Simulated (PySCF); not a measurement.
Gas-phase reaction: 2 WOF4 + 2 SF3 → 2 WF6 + SF2 + SO2

Energies from PySCF, thermal terms from the rigid-rotor harmonic-oscillator model, ideal gas at 1 bar. † marks an energy on the PBE0/def2-TZVP geometry and frequencies. MP2 and CCSD(T) freeze the core. Open shells (unrestricted): SF3 (multiplicity 2); the rest are closed-shell singlets. W: scalar-relativistic def2 core potential, no spin-orbit coupling. MP2 isn't extrapolated to the basis-set limit. CCSD(T) isn't extrapolated to the basis-set limit. Warning, large T1 diagnostic: SO2, WF6, WOF4 (CCSD(T)/def2-SVP†).

```tsv
level	ΔH°(298 K), kJ
BLYP/def2-TZVP†	-315
CCSD(T)/def2-SVP†	(withheld)
HF/def2-TZVP†	(withheld)
MP2/def2-SVP†	-341
MP2/def2-TZVPP†	-318
PBE/def2-TZVP†	(withheld)
ωB97M-V/def2-TZVP†	-369
```

Task: Some entries are withheld; supply them.

Result: 
- CCSD(T)/def2-SVP†, ΔH°(298 K), kJ: -388
- HF/def2-TZVP†, ΔH°(298 K), kJ: -389
- PBE/def2-TZVP†, ΔH°(298 K), kJ: -302
